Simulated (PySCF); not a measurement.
Gas-phase reaction: MgH2 ⇌ MgH + H

Energies from PySCF, thermal terms from the rigid-rotor harmonic-oscillator model, ideal gas at 1 bar. † marks an energy on the PBE0/def2-TZVP geometry and frequencies; other levels use their own. MP2 and CCSD(T) freeze the core. 6-31G* has spherical d functions here. Open shells (unrestricted): MgH (multiplicity 2), H (multiplicity 2); the rest are closed-shell singlets. For Mg the outer core is correlated in a valence basis, which is rough. MgH2: computed as isolated molecules; such fragments, hydroxides, amides, oligomers or adducts are transient or little studied in the gas. MP2 isn't extrapolated to the basis-set limit. CCSD(T) isn't extrapolated to the basis-set limit.

```tsv
level	ΔH°(298 K), kJ
CCSD(T)/def2-SVP†	?
HF/6-31G*	?
MP2/def2-SVP†	?
MP2/def2-TZVPP†	274
PBE/def2-TZVP†	273
PBE0/def2-SVP†	276
r2SCAN/def2-TZVP†	280
```

**Question.** Fill in the missing entries.

**Answer.** 
- CCSD(T)/def2-SVP†, ΔH°(298 K), kJ: 278
- HF/6-31G*, ΔH°(298 K), kJ: 202
- MP2/def2-SVP†, ΔH°(298 K), kJ: 263
